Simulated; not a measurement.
# Worked example: self-consistent single point of Rb2ScCuI6 (P1, 10 atoms in the cell) in the unnamed code

Method of the run: PBE (plane waves, PAW; the unnamed code).

Input as run:

Input for the unnamed code:
```yaml
# Rb2ScCuI6
crystal:
  lattice:
    - [0.000000, 5.592760, 5.592760]
    - [5.592760, 0.000000, 5.592760]
    - [5.592760, 5.592760, 0.000000]
  atoms:
    - { symbol: Rb, position: [0.233640, 0.252764, 0.248458] }
    - { symbol: Rb, position: [0.760217, 0.756100, 0.731221] }
    - { symbol: Cu, position: [0.489163, 0.519867, 0.501467] }
    - { symbol: Sc, position: [0.020881, -0.015108, -0.001131] }
    - { symbol: I, position: [0.760259, 0.239593, 0.244490] }
    - { symbol: I, position: [0.245126, 0.753498, 0.761175] }
    - { symbol: I, position: [0.267575, 0.729562, 0.256525] }
    - { symbol: I, position: [0.725065, 0.255562, 0.755356] }
    - { symbol: I, position: [0.241184, 0.253230, 0.756782] }
    - { symbol: I, position: [0.756890, 0.754932, 0.245657] }
kpoints:
  mp_grid: { grid: [2, 2, 2] }
hamiltonian:
  xc: pbe
  pseudopotentials: { kind: paw }
scf:
  occupations: { method: cold, width: 0.0073 Ry }
output:
  forces: true
  eigenvalues: true
  stress: true
```

Output (repeated stretches shortened):

```
WARN basis.ecutwfc = 420 eV, the default
WARN dft: RAYON_NUM_THREADS=1 ignored (pool sized by the plan → 1); use --threads N
Pseudopotentials: kind: paw
Pseudopotential: Rb, paw, valence charge 9
Pseudopotential: Cu, paw, valence charge 19
Pseudopotential: Sc, paw, valence charge 11
Pseudopotential: I, paw, valence charge 17
Crystal: 10 atoms, lattice volume = 349.871 Å³
Basis set: ecut = 420 eV, 6855 PW (Γ), exchange–correlation on 108×108×108 points (8 copies of the dense FFT grid, shifted against one another)
Bands: 90, of which v1, the nominal top of the filled ones, is band 75 counted from 1 (74 counted from 0)
Symmetry: 1 space group operations
Space group: P1 (ITA 1), of the structure as read, at distance tolerance 7.0e-5 Å
k-points: 8
Initial density: superposition of atomic densities (neutral atoms: chi_scale 0, normalization atom), corrected by the library's trained network
Initial wavefunctions: pseudopotential atomic-orbital guess
Eigensolver: davidson
Functional: x = pbe(κ = 0.804, μ = 0.2195149727645171), c = pbe(β = 0.06672455060314922)
SCF iter   1: F=—  HF=-60382.938169 eV  |F-HF|=—  |Δ(HF+E_count)|=         —  Δρ=1.98e-3  dr2=1.09e-2  ethr=1.77e-3  ⟨swp⟩=8.4  Hψ=3032  notcnv=0  defer=1
all-band conjugate gradients solve this SCF's bands
preconditioner: auto → Resta (q_TF=auto, 2.369 Å⁻¹)
SCF iter   2: F=—  HF=-60382.939067 eV  |F-HF|=—  |Δ(HF+E_count)|=   8.98e-4  S|Δr|=    0.00e0  Δρ=1.52e-3  dr2=6.18e-3  ethr=7.24e-6  ⟨swp⟩=2.6  Hψ=1463  notcnv=0  defer=7
SCF iter   3: F=—  HF=-60382.937810 eV  |F-HF|=—  |Δ(HF+E_count)|=   1.26e-3  S|Δr|=    0.00e0  Δρ=5.83e-4  dr2=8.58e-4  ethr=4.12e-6  ⟨swp⟩=2.0  Hψ=1239  notcnv=0  defer=7
SCF iter   4: F=—  HF=-60382.938054 eV  |F-HF|=—  |Δ(HF+E_count)|=   2.44e-4  S|Δr|=    0.00e0  Δρ=1.69e-4  dr2=1.36e-4  ethr=5.72e-7  ⟨swp⟩=2.0  Hψ=824  notcnv=0  defer=7
SCF iter   5: F=—  HF=-60382.938111 eV  |F-HF|=—  |Δ(HF+E_count)|=   5.74e-5  S|Δr|=    0.00e0  Δρ=6.57e-5  dr2=2.13e-5  ethr=9.08e-8  ⟨swp⟩=2.0  Hψ=823  notcnv=0  defer=7
SCF iter   6: F=—  HF=-60382.938053 eV  |F-HF|=—  |Δ(HF+E_count)|=   5.79e-5  S|Δr|=    0.00e0  Δρ=4.46e-5  dr2=6.97e-6  ethr=1.42e-8  ⟨swp⟩=2.0  Hψ=1232  notcnv=0  defer=7
SCF iter   7: F=—  HF=-60382.938055 eV  |F-HF|=—  |Δ(HF+E_count)|=   2.02e-6  S|Δr|=    0.00e0  Δρ=8.99e-6  dr2=4.14e-7  ethr=4.64e-9  ⟨swp⟩=2.0  Hψ=824  notcnv=0  defer=7
SCF iter   8: F=-60382.938055 eV  HF=-60382.938055 eV  |F-HF|=2.01e-8  |Δ(HF+E_count)|=   2.92e-7  S|Δr|=    0.00e0  Δρ=5.08e-6  dr2=9.07e-8  ethr=6.67e-11  ⟨swp⟩=13.8  Hψ=4026  notcnv=0
SCF 1 converged in 8 iterations: F = -60382.938055 eV  dr2 = 9.07e-8
SCF converged after 8 iterations
Stability not checked (fill_not_monotonic)
Free energy (F): -60382.938055 eV
Harris-Foulkes:  -60382.938055 eV  (|F-HF|=2.01e-8)
Internal energy: -60382.938055 eV  (E = F + TS)
E sigma→0 (E₀):  -60382.938055 eV
Fermi energy:    7.427325 eV
Step filling:    the computed levels leave a gap of 1.5215 eV = 15.3 smearing widths
--- Per-component energies (eV) ---
  E_band       = -3063.683737
  E_kinetic    = 2089.633127
  E_local      = -21500.687431  (includes V_loc(G=0)·N_el)
  E_nonlocal   = 294.215684
  E_hartree    = 10261.504926
  E_xc         = -1225.852776
  E_vxc        = -1293.480984  (∫ρ·V_xc dr)
  E_paw        = -36771.166539  (= ΣΔE_a)
  E_vpaw       = -3176.357894  (= ΣTr[D̂ρ^β])
  E_aug_tail   = 0.000246  (compensation charges beyond the density's cutoff)
  E_ewald      = -13530.585293
  E_smearing   = 0.000000  (= −TS)
  E_closure    = -0.000000  (closes the sum)
  Σ components = -60382.938055   (vs F -60382.938055, Δ=0.00e0)
--- Forces (eV/Å), atoms counted from 1 ---
  atom   1  Rb     0.00927621     0.07343886     0.00690162
  atom   2  Rb     0.04094827     0.02206047    -0.05215060
  atom   3  Cu    -0.11105999     0.28276475     0.05269154
  atom   4  Sc     1.03471601    -0.30872171    -0.00963874
  atom   5  I      0.46820477     0.03720423    -0.02682937
  atom   6  I     -1.32707354    -0.16709397     0.06734386
  atom   7  I     -0.00235747     0.07625922     0.03498106
  atom   8  I     -0.06724508     0.08964211     0.06936213
  atom   9  I     -0.06077504    -0.10380446     0.51668571
  atom  10  I      0.01534035    -0.00177276    -0.65933388
  max |Σ_I F_I| component: 2.55e-5 eV/Å
--- Stress (GPa, compression-positive) ---
        4.852797       0.101997      -0.017542
        0.101997       2.953020       0.001284
       -0.017542       0.001284       4.189721
  P = ⅓ Tr σ = 3.9985 GPa (39.985 kbar)
  The stress holds the Pulay correction. Without it, at fixed plane waves, as pw.x and ABINIT print it: P = 3.9797 GPa
--- Band table (eV; the first three rows and the last of 8) ---
  k-point 0: bands = ["-104.4230", "-61.8603", "-61.8418", "-61.8394", "-43.3298", "-38.1938", "-38.1591", "-38.1546", "-38.1012", "-38.0938", "-38.0926", "-38.0611", "-38.0592", "-37.9721", "-37.9711", "-37.9094", "-37.8812", "-37.8727", [...]
  k-point 1: bands = ["-104.4230", "-61.8603", "-61.8418", "-61.8394", "-43.3298", "-38.1938", "-38.1591", "-38.1546", "-38.1012", "-38.0938", "-38.0926", "-38.0611", "-38.0592", "-37.9721", "-37.9711", "-37.9094", "-37.8812", "-37.8727", [...]
  k-point 2: bands = ["-104.4230", "-61.8603", "-61.8418", "-61.8394", "-43.3298", "-38.1938", "-38.1591", "-38.1546", "-38.1012", "-38.0938", "-38.0926", "-38.0611", "-38.0592", "-37.9721", "-37.9711", "-37.9094", "-37.8812", "-37.8727", [...]
  k-point 7: bands = ["-104.4230", "-61.8603", "-61.8418", "-61.8394", "-43.3298", "-38.1938", "-38.1591", "-38.1546", "-38.1012", "-38.0938", "-38.0926", "-38.0611", "-38.0592", "-37.9721", "-37.9711", "-37.9094", "-37.8812", "-37.8727", [...]
```

The run converged in 8 iterations.

The starting cell was generated: these elements placed on a structure prototype, without a prior relaxation; it need not be a known phase or ordering of this composition. Its atoms were displaced at random. Spin-orbit coupling is off. With a pressure of about 4 GPa the cell is away from its equilibrium volume at this level. Forces in this geometry exceed 1 eV/Å. The unnamed code's pressure includes its estimate of the finite-basis (Pulay) stress.
